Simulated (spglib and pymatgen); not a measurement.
Space group P4/mbm (No. 127); a = b = 7.407 Å, c = 3.669 Å, α = β = γ = 90.00°

```tsv
atom	site	symmetry	x	y	z
Er	4h	m.2m	0.1742	0.3258	0.5000
Cd	2a	4/m..	0.0000	0.0000	0.0000
Cu	4g	m.2m	0.3797	0.1203	0.0000
```

### Question
List the strongest reflections for Mo Kα radiation (λ = 0.71073 Å).

### Answer
Simulated powder pattern, Mo Kα, λ = 0.71073 Å (kinematic, ideal powder, no thermal factors, no anomalous dispersion; the 30 strongest lines at most, above 1 %, up to 2θ = 45°):

| 2θ (°) | d (Å) | I/Imax (%) | hkl |
|---|---|---|---|
| 12.32 | 3.312 | 20 | (210) |
| 13.58 | 3.005 | 9.1 | (111) |
| 15.60 | 2.619 | 13 | (220) |
| 15.67 | 2.606 | 51 | (201) |
| 16.62 | 2.459 | 100 | (211) |
| 17.45 | 2.342 | 42 | (310) |
| 19.92 | 2.054 | 5.6 | (320) |
| 22.34 | 1.834 | 17 | (002) |
| 22.82 | 1.796 | 16 | (410) |
| 23.49 | 1.746 | 6.5 | (330) |
| 24.78 | 1.656 | 4.2 | (420) |
| 25.45 | 1.613 | 20 | (411) |
| 25.59 | 1.605 | 6.3 | (212) |
| 26.06 | 1.576 | 19 | (331) |
| 27.36 | 1.502 | 5.5 | (222) |
| 28.49 | 1.444 | 20 | (312) |
| 30.51 | 1.351 | 13 | (511) |
| 32.03 | 1.288 | 10 | (521) |
| 32.15 | 1.284 | 12 | (412) |
| 32.49 | 1.270 | 4.9 | (530) |
| 32.64 | 1.265 | 4.8 | (332) |
| 33.46 | 1.234 | 5.0 | (600) |
| 35.64 | 1.161 | 4.7 | (203) |
| 36.09 | 1.147 | 10 | (213) |
| 37.15 | 1.116 | 7.3 | (621) |
| 39.79 | 1.044 | 5.1 | (532) |
| 40.60 | 1.024 | 5.3 | (602) |
| 40.89 | 1.017 | 4.2 | (720) |
| 41.16 | 1.011 | 4.5 | (413) |
| 41.56 | 1.002 | 4.4 | (333) |

Structure: Materials Project mp-1206454, relaxed with DFT. (spglib and pymatgen; tolerance 0.01 Å.)
